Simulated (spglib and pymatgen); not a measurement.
This cell was written in a non-standard basis with a shifted origin.

```
CELL_PARAMETERS angstrom
     -5.40495    -6.91261     6.07537
      4.75045     4.30755     4.84926
      4.05585     8.55420    -2.22726
ATOMIC_POSITIONS crystal
  Co 0.01158 0.47107 0.34817
  Co 0.21244 0.77021 0.74989
  Co 0.08750 0.89515 0.12495
  Co 0.88664 0.59601 0.72323
  Dy 0.63068 0.35197 0.84383
  Dy 0.07842 0.40423 0.73931
  Dy 0.02066 0.96199 0.73381
  Dy 0.46840 0.01425 0.62929
  Ga 0.71576 0.76689 0.70908
  Ga 0.60316 0.37949 0.48388
  Ga 0.38332 0.59933 0.76404
  Ga 0.49592 0.98673 0.98924
```

### Question
Find the space group, the conventional cell and the occupied Wyckoff positions.

### Answer
Orthorhombic, point group mmm, Pearson symbol oP12; the primitive cell holds 12 atoms. Sites, in one of the equivalent choices of origin:

Space group Pnma (No. 62); a = 7.0193 Å, b = 4.3958 Å, c = 6.7316 Å, α = β = γ = 90.00°

```tsv
atom	site	symmetry	x	y	z
Dy	4c	.m.	0.0261	0.2500	0.3050
Ga	4c	.m.	0.1937	0.2500	0.8901
Co	4c	.m.	0.1496	0.7500	0.0625
```

Structure: Materials Project mp-605252, relaxed with DFT. (spglib and pymatgen; tolerance 0.01 Å.)
